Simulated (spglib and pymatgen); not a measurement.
A powder of Ca(AgGe)$_{2}$ is tetragonal.

Simulated powder pattern, Fe Kα, λ = 1.93735 Å (kinematic, ideal powder, no thermal factors, no anomalous dispersion; the 18 strongest lines at most, above 1 %, up to 2θ = 90°):

```json
[
 {"2θ (°)": "20.45", "I/Imax (%)": "41"},
 {"2θ (°)": "27.91", "I/Imax (%)": "18"},
 {"2θ (°)": "40.74", "I/Imax (%)": "17"},
 {"2θ (°)": "41.59", "I/Imax (%)": "5.0"},
 {"2θ (°)": "42.61", "I/Imax (%)": "100"},
 {"2θ (°)": "53.28", "I/Imax (%)": "52"},
 {"2θ (°)": "56.85", "I/Imax (%)": "52"},
 {"2θ (°)": "57.66", "I/Imax (%)": "11"},
 {"2θ (°)": "59.63", "I/Imax (%)": "15"},
 {"2θ (°)": "61.21", "I/Imax (%)": "4.6"},
 {"2θ (°)": "64.36", "I/Imax (%)": "6.1"},
 {"2θ (°)": "69.17", "I/Imax (%)": "7.1"},
 {"2θ (°)": "69.77", "I/Imax (%)": "4.1"},
 {"2θ (°)": "76.61", "I/Imax (%)": "6.8"},
 {"2θ (°)": "78.71", "I/Imax (%)": "17"},
 {"2θ (°)": "82.37", "I/Imax (%)": "4.2"},
 {"2θ (°)": "84.06", "I/Imax (%)": "12"},
 {"2θ (°)": "88.25", "I/Imax (%)": "11"}
]
```

### Question
Assign Miller indices and find the cell.

### Answer
Centring I, a = b = 4.3208 Å, c = 10.9129 Å, α = β = γ = 90.00°. Lines: 20.45° (002), 27.91° (101), 40.74° (103), 41.59° (004), 42.61° (112), 53.28° (200), 56.85° (114), 57.66° (202), 59.63° (105), 61.21° (211), 64.36° (006), 69.17° (213), 69.77° (204), 76.61° (116), 78.71° (220), 82.37° (222), 84.06° (215), 88.25° (206). The structure behind the pattern has space group I4/mmm (No. 139); the lines alone need not fix it.

Structure: Materials Project mp-7878, relaxed with DFT. Worked out with spglib and pymatgen to 0.01 Å.
